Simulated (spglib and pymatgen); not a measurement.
```cif
data_Pd9S6Tl6
_chemical_formula_sum 'Tl6 Pd9 S6'
_space_group_name_H-M_alt 'R-3m :H'
_space_group_IT_number 166
_space_group_name_Hall '-R 3 2"'
_cell_length_a 5.89538
_cell_length_b 5.89538
_cell_length_c 14.13212
_cell_angle_alpha 90.000
_cell_angle_beta 90.000
_cell_angle_gamma 120.000
loop_
_atom_site_label
_atom_site_type_symbol
_atom_site_symmetry_multiplicity
_atom_site_Wyckoff_symbol
_atom_site_fract_x
_atom_site_fract_y
_atom_site_fract_z
_atom_site_occupancy
Tl1 Tl 3 a 0.00000 0.00000 0.00000 1
Tl2 Tl 3 b 0.00000 0.00000 0.50000 1
Pd1 Pd 9 d 0.50000 0.50000 0.50000 1
S1 S 6 c 0.00000 0.00000 0.27994 1
```

Which lines does a powder of this crystal give with Cu Kα1 radiation (λ = 1.54056 Å)?

Simulated powder pattern, Cu Kα1, λ = 1.54056 Å (kinematic, ideal powder, no thermal factors, no anomalous dispersion; the 30 strongest lines at most, above 1 %, up to 2θ = 90°):

```json
[
 {"2θ (°)": "18.46", "d (Å)": "4.802", "I/Imax (%)": "12", "hkl": "(1 0 -1 1)"},
 {"2θ (°)": "18.82", "d (Å)": "4.711", "I/Imax (%)": "36", "hkl": "(0003)"},
 {"2θ (°)": "21.45", "d (Å)": "4.138", "I/Imax (%)": "44", "hkl": "(0 1 -1 2)"},
 {"2θ (°)": "30.30", "d (Å)": "2.948", "I/Imax (%)": "50", "hkl": "(1 1 -2 0)"},
 {"2θ (°)": "30.75", "d (Å)": "2.905", "I/Imax (%)": "43", "hkl": "(1 0 -1 4)"},
 {"2θ (°)": "35.71", "d (Å)": "2.512", "I/Imax (%)": "29", "hkl": "(0 2 -2 1)"},
 {"2θ (°)": "35.91", "d (Å)": "2.499", "I/Imax (%)": "10", "hkl": "(1 1 -2 3)"},
 {"2θ (°)": "37.43", "d (Å)": "2.401", "I/Imax (%)": "100", "hkl": "(2 0 -2 2)"},
 {"2θ (°)": "38.18", "d (Å)": "2.355", "I/Imax (%)": "35", "hkl": "(0006)"},
 {"2θ (°)": "43.71", "d (Å)": "2.069", "I/Imax (%)": "86", "hkl": "(0 2 -2 4)"},
 {"2θ (°)": "47.98", "d (Å)": "1.894", "I/Imax (%)": "15", "hkl": "(2 0 -2 5)"},
 {"2θ (°)": "48.89", "d (Å)": "1.862", "I/Imax (%)": "12", "hkl": "(1 2 -3 2)"},
 {"2θ (°)": "49.49", "d (Å)": "1.840", "I/Imax (%)": "15", "hkl": "(1 1 -2 6)"},
 {"2θ (°)": "53.82", "d (Å)": "1.702", "I/Imax (%)": "10", "hkl": "(3 0 -3 0)"},
 {"2θ (°)": "54.11", "d (Å)": "1.694", "I/Imax (%)": "19", "hkl": "(2 1 -3 4)"},
 {"2θ (°)": "54.96", "d (Å)": "1.669", "I/Imax (%)": "6.9", "hkl": "(0 1 -1 8)"},
 {"2θ (°)": "63.02", "d (Å)": "1.474", "I/Imax (%)": "30", "hkl": "(2 2 -4 0)"},
 {"2θ (°)": "64.05", "d (Å)": "1.453", "I/Imax (%)": "24", "hkl": "(2 0 -2 8)"},
 {"2θ (°)": "66.41", "d (Å)": "1.407", "I/Imax (%)": "6.5", "hkl": "(2 2 -4 3)"},
 {"2θ (°)": "67.39", "d (Å)": "1.388", "I/Imax (%)": "5.1", "hkl": "(3 1 -4 2)"},
 {"2θ (°)": "67.89", "d (Å)": "1.379", "I/Imax (%)": "6.2", "hkl": "(3 0 -3 6)+(0 3 -3 6)"},
 {"2θ (°)": "71.75", "d (Å)": "1.314", "I/Imax (%)": "8.3", "hkl": "(1 3 -4 4)"},
 {"2θ (°)": "72.48", "d (Å)": "1.303", "I/Imax (%)": "6.3", "hkl": "(1 2 -3 8)"},
 {"2θ (°)": "75.65", "d (Å)": "1.256", "I/Imax (%)": "13", "hkl": "(0 4 -4 2)"},
 {"2θ (°)": "76.12", "d (Å)": "1.249", "I/Imax (%)": "27", "hkl": "(2 2 -4 6)"},
 {"2θ (°)": "77.07", "d (Å)": "1.236", "I/Imax (%)": "15", "hkl": "(0 2 -2 10)"},
 {"2θ (°)": "79.83", "d (Å)": "1.200", "I/Imax (%)": "15", "hkl": "(4 0 -4 4)"},
 {"2θ (°)": "85.00", "d (Å)": "1.140", "I/Imax (%)": "4.8", "hkl": "(2 1 -3 10)"},
 {"2θ (°)": "87.48", "d (Å)": "1.114", "I/Imax (%)": "5.7", "hkl": "(4 1 -5 0)"},
 {"2θ (°)": "87.71", "d (Å)": "1.112", "I/Imax (%)": "5.2", "hkl": "(3 2 -5 4)"}
]
```

Coordinates from mp-1077950 of the Materials Project (computed, not measured). Worked out with spglib and pymatgen to 0.01 Å.
